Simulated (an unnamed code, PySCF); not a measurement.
W(O)(S)(Cl)(SH) (ClHOS2W), SMILES [SH][W](=[S])([Cl])=[O], multiplicity 1.

Geometry: B3LYP-D3(BJ)/def2-SVP. The multiplicity is an assumed one; no other spin state was optimised. The structure was generated by enumeration; whether it is a known compound was not checked. The def2 effective core potentials stand for the cores of W; spin–orbit coupling is left out. The values are those of a single conformer.

Vertical ionisation energy (IE) and electron affinity (EA) in eV. Rows of orbital energies are one-electron estimates. Where ΔSCF, EOM or ADC give a negative EA the extra electron is unbound and the value depends on the basis.

| level | IE | EA |
|---|---|---|
| −ε(HOMO), −ε(LUMO), ωB97X/def2-TZVP (PySCF) | 10.40 | 1.45 |
| −ε(HOMO), −ε(LUMO), PBE/def2-TZVP (PySCF) | 6.88 | 3.97 |
| ΔSCF, CAM-B3LYP/def2-SVPD (unnamed code), final states of multiplicity 2 and 2 | 10.10 | 2.06 |
| ΔSCF, PBE/def2-SVPD (unnamed code), final states of multiplicity 2 and 2 | 9.78 | 1.53 |

Problem. What vertical singlet–triplet gap does ΔSCF give with CAM-B3LYP/def2-SVPD (unnamed code) and with PBE/def2-SVPD (unnamed code)? (Estimate from the structure and the level; the computed values follow.)

Solution. 2.66 and 2.89 eV (triplet above singlet where positive).
